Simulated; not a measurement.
Diatomic SiF, multiplicity 2 (the spin of the measured ground state).

Seven points along R, fitted to fifth degree in 1/R; most abundant isotopes. In def2 and cc sets the state is the lowest found near the PBE0 minimum, followed along R.

Correlated levels freeze the cores. CBS: X⁻³ extrapolation of the correlation energy, Hartree–Fock from the larger set.

The values were computed with an electronic-structure code (Gaussian orbitals). Values without a source in brackets are computed.

Quantity: ω_e, from seven points a level.

Costs are ratios of core time to PBE/def2-TZVPP (roughly 5 s), for whole runs (searches for the state included, and forces where a run took them) on one shared machine, so rough; each error counts from the measured 857.33 cm⁻¹ [NIST CCCBDB].

```json
[
 {"level": "PBE/def2-TZVPP", "basis functions": "73", "cost": "×1"},
 {"level": "BHLYP/def2-TZVPP", "basis functions": "73", "cost": "×1"},
 {"level": "CAM-B3LYP/def2-TZVPP", "basis functions": "73", "cost": "×1"},
 {"level": "B2PLYP/def2-TZVPP", "basis functions": "73", "cost": "×1"},
 {"level": "r2SCAN/def2-TZVPP", "basis functions": "73", "cost": "×2"},
 {"level": "wB97M-V/def2-TZVPP", "basis functions": "73", "cost": "×3"},
 {"level": "CCSD(T)/def2-TZVPP", "basis functions": "73", "cost": "×4"},
 {"level": "CCSD(T)/aug-cc-pV(T+d)Z", "basis functions": "101", "cost": "×9"},
 {"level": "CCSD(T)/def2-QZVPP", "basis functions": "127", "cost": "×20"},
 {"level": "CCSD(T)/CBS(def2-TZVPP, def2-QZVPP)", "basis functions": "-", "cost": "×20"},
 {"level": "CCSD(T)/aug-cc-pV(Q+d)Z", "basis functions": "169", "cost": "×50"},
 {"level": "CCSD(T)/CBS(aug-cc-pV(T+d)Z, aug-cc-pV(Q+d)Z)", "basis functions": "-", "cost": "×60"}
]
```

**Question.** Which is the cheapest listed level whose error stays within 9 cm⁻¹?

**Answer.** CAM-B3LYP/def2-TZVPP (-2 cm⁻¹, cost ×1).

**Question.** What does the step from CCSD(T)/aug-cc-pV(T+d)Z to CCSD(T)/aug-cc-pV(Q+d)Z cost and buy?

**Answer.** 101 to 169 functions, cost ×6 (rough); the error goes from -18 to -4 cm⁻¹.

Each error (cm⁻¹): PBE/def2-TZVPP -50; BHLYP/def2-TZVPP 20; CAM-B3LYP/def2-TZVPP -2; B2PLYP/def2-TZVPP -15; r2SCAN/def2-TZVPP -10; wB97M-V/def2-TZVPP -10; CCSD(T)/def2-TZVPP 4; CCSD(T)/aug-cc-pV(T+d)Z -18; CCSD(T)/def2-QZVPP 0; CCSD(T)/CBS(def2-TZVPP, def2-QZVPP) -2; CCSD(T)/aug-cc-pV(Q+d)Z -4; CCSD(T)/CBS(aug-cc-pV(T+d)Z, aug-cc-pV(Q+d)Z) -1.

The program is a code for electronic structure.
